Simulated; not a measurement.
A self-consistent single point of a (100) slab of AgCl (cut from a parent of space group no. 225; 8 atoms in the cell) with the unnamed code.

Computed with PBE (plane waves, PAW; the unnamed code).

```yaml
crystal:
  lattice:
    - [3.90482, 0.00000, 0.00000]
    - [-3.90482, 3.90482, 0.00000]
    - [0.00000, 0.00000, 22.28341]
  atoms:
    - { symbol: Ag, position: [0.00000, 0.00000, 0.43805] }
    - { symbol: Ag, position: [0.00000, 0.50000, 0.31413] }
    - { symbol: Ag, position: [0.00000, 0.00000, 0.68586] }
    - { symbol: Ag, position: [0.00000, 0.50000, 0.56196] }
    - { symbol: Cl, position: [0.00000, 0.00000, 0.31413] }
    - { symbol: Cl, position: [0.00000, 0.50000, 0.43805] }
    - { symbol: Cl, position: [0.00000, 0.00000, 0.56196] }
    - { symbol: Cl, position: [0.00000, 0.50000, 0.68586] }
```

Reference input (self-consistent single point, DFT, PBE, plane waves, default PAW files): basis.ecutwfc = 30.9 Ry; kpoints.mp_grid.grid = 8 8 1; hamiltonian.xc = pbe; hamiltonian.pseudopotentials = {kind: paw} (the program's default PAW files); scf.occupations.method = fermi_dirac; scf.occupations.width = 0.0015 Ry. This run's input differs from it in these lines:

Input for the unnamed code:
```diff
@@ -16,3 +16,3 @@
 basis:
-  ecutwfc: 30.9 Ry
+  ecutwfc: 61.7 Ry
 kpoints:
```

Log, with long lists cut:

```
SCF iter   1: F=—  HF=-34683.346759 eV  |F-HF|=—  |Δ(HF+E_count)|=         —  Δρ=8.23e-4  dr2=2.59e-3  ethr=1.77e-3  ⟨swp⟩=7.7  Hψ=3980  notcnv=0  defer=6
all-band conjugate gradients solve this SCF's bands
preconditioner: auto → Resta (q_TF=auto, 2.240 Å⁻¹)
SCF iter   2: F=—  HF=-34683.347472 eV  |F-HF|=—  |Δ(HF+E_count)|=   7.12e-4  Δρ=3.64e-4  dr2=6.34e-4  ethr=2.49e-6  ⟨swp⟩=2.9  Hψ=2155  notcnv=0  defer=90
   [... lines left out ...]
SCF iter   4: F=—  HF=-34683.347550 eV  |F-HF|=—  |Δ(HF+E_count)|=   4.37e-5  Δρ=4.40e-5  dr2=1.03e-5  ethr=7.55e-8  ⟨swp⟩=2.1  Hψ=1287  notcnv=0  defer=91
SCF iter   5: F=—  HF=-34683.347550 eV  |F-HF|=—  |Δ(HF+E_count)|=   2.87e-7  Δρ=2.11e-5  dr2=1.36e-6  ethr=9.92e-9  ⟨swp⟩=2.1  Hψ=1359  notcnv=0  defer=91
SCF iter   6: F=—  HF=-34683.347550 eV  |F-HF|=—  |Δ(HF+E_count)|=   5.32e-8  Δρ=5.88e-6  dr2=1.18e-7  ethr=1.31e-9  ⟨swp⟩=2.0  Hψ=1479  notcnv=0  defer=91
SCF iter   7: F=-34683.347551 eV  HF=-34683.347551 eV  |F-HF|=1.80e-9  |Δ(HF+E_count)|=   1.22e-7  Δρ=1.24e-6  dr2=7.07e-9  ethr=9.62e-11  ⟨swp⟩=13.7  Hψ=4453  notcnv=0
SCF 1 converged in 7 iterations: F = -34683.347551 eV  dr2 = 7.07e-9
Free energy (F): -34683.347551 eV
Internal energy: -34683.347551 eV  (E = F + TS)
E sigma→0 (E₀):  -34683.347551 eV
Fermi energy:    2.052795 eV
--- Forces (eV/Å), atoms counted from 1 ---
  atom   1  Ag     0.00000000     0.00000000    -0.01889236
  atom   2  Ag     0.00000000     0.00000000     0.05399466
  atom   3  Ag     0.00000000     0.00000000    -0.05399466
  atom   4  Ag     0.00000000     0.00000000     0.01889236
  atom   5  Cl     0.00000000     0.00000000    -0.27187564
  atom   6  Cl     0.00000000     0.00000000     0.02055610
  atom   7  Cl     0.00000000     0.00000000    -0.02055610
  atom   8  Cl     0.00000000     0.00000000     0.27187564
--- Stress (GPa, compression-positive) ---
        0.163876       0.000000       0.000000
        0.000000       0.163876       0.000000
        0.000000       0.000000       0.848899
  P = ⅓ Tr σ = 0.3922 GPa (3.922 kbar)
  The stress holds the Pulay correction. Without it, at fixed plane waves, as pw.x and ABINIT print it: P = 0.3918 GPa
```

The run converged in 7 iterations. Against the reference run the free energy falls by 1.4 meV/atom, the largest force stays at 0.272 eV/Å and the gap on the mesh moves little (0.990 to 0.991 eV).

The starting cell has typed, rounded lattice constants, without a prior relaxation at this level. The slab is cut from that crystal, and its faces are unrelaxed. Its lattice was rescaled by up to half a per cent. Spin polarisation is off, though cut faces can carry moments; a gap of a slab can lie between surface states.

Cost on one core of a shared machine: roughly 60 s.
